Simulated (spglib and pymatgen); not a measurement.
Ce(AsRh)$_{2}$ in P4/nmm

```cif
data_As4Ce2Rh4
_chemical_formula_sum 'Ce2 As4 Rh4'
_space_group_name_H-M_alt 'P4/nmm :1'
_space_group_IT_number 129
_space_group_name_Hall 'P 4ab 2ab -1ab'
_cell_length_a 4.29570
_cell_length_b 4.29570
_cell_length_c 9.87584
_cell_angle_alpha 90.000
_cell_angle_beta 90.000
_cell_angle_gamma 90.000
loop_
_space_group_symop_operation_xyz
  'x, y, z'
  '-y+1/2, x+1/2, z'
  '-x, -y, z'
  'y+1/2, -x+1/2, z'
  'x+1/2, -y+1/2, -z'
  '-y, -x, -z'
  '-x+1/2, y+1/2, -z'
  'y, x, -z'
  '-x+1/2, -y+1/2, -z'
  'y, -x, -z'
  'x+1/2, y+1/2, -z'
  '-y, x, -z'
  '-x, y, z'
  'y+1/2, x+1/2, z'
  'x, -y, z'
  '-y+1/2, -x+1/2, z'
loop_
_atom_site_label
_atom_site_type_symbol
_atom_site_symmetry_multiplicity
_atom_site_Wyckoff_symbol
_atom_site_fract_x
_atom_site_fract_y
_atom_site_fract_z
_atom_site_occupancy
Ce1 Ce 2 c 0.00000 0.50000 0.25413 1
As1 As 2 b 0.50000 0.50000 0.50000 1
As2 As 2 c 0.50000 0.00000 0.13676 1
Rh1 Rh 2 a 0.00000 0.00000 0.00000 1
Rh2 Rh 2 c 0.50000 0.00000 0.38172 1
```

**Question.** Decompose the zone-centre vibrations into irreducible representations and say which are IR or Raman active.

**Answer.** Point group 4/mmm, 10 atoms in the primitive cell, 30 modes. Γ = 3A1g + 2B1g + 5Eg + 5A2u + 5Eu. Acoustic: A2u + Eu. IR active: 4A2u + 4Eu. Raman active: 3A1g + 2B1g + 5Eg. Silent: none. (Labels as in phonopy's character tables, standard setting.)

Coordinates from mp-1087498 of the Materials Project (computed, not measured). Worked out with spglib and pymatgen to 0.01 Å.
